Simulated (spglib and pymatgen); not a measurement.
```cif
data_Ag3Dy3Si3
_chemical_formula_sum 'Dy3 Si3 Ag3'
_space_group_name_H-M_alt 'P-62m'
_space_group_IT_number 189
_space_group_name_Hall 'P -6 -2'
_cell_length_a 7.01888
_cell_length_b 7.01888
_cell_length_c 4.18348
_cell_angle_alpha 90.000
_cell_angle_beta 90.000
_cell_angle_gamma 120.000
loop_
_atom_site_label
_atom_site_type_symbol
_atom_site_symmetry_multiplicity
_atom_site_Wyckoff_symbol
_atom_site_fract_x
_atom_site_fract_y
_atom_site_fract_z
_atom_site_occupancy
Dy1 Dy 3 g 0.41833 0.41833 0.50000 1
Si1 Si 2 c 0.33333 0.66667 0.00000 1
Si2 Si 1 b 0.00000 0.00000 0.50000 1
Ag1 Ag 3 f 0.00000 0.24969 0.00000 1
```

### Question
How many optical modes are there at Γ, of which symmetry, and which show in IR and Raman spectra?

### Answer
Point group -6m2, 9 atoms in the primitive cell, 27 modes. Γ = 2A1' + 2A2' + 7E' + A1'' + 4A2'' + 2E''. Acoustic: E' + A2''. IR active: 6E' + 3A2''. Raman active: 2A1' + 6E' + 2E''. Silent: 2A2' + A1''. (Labels as in phonopy's character tables, standard setting.)

The structure is the DFT-relaxed one (GGA, GGA+U or r2SCAN) of Materials Project entry mp-1095130. By spglib and pymatgen, symprec 0.01 Å.
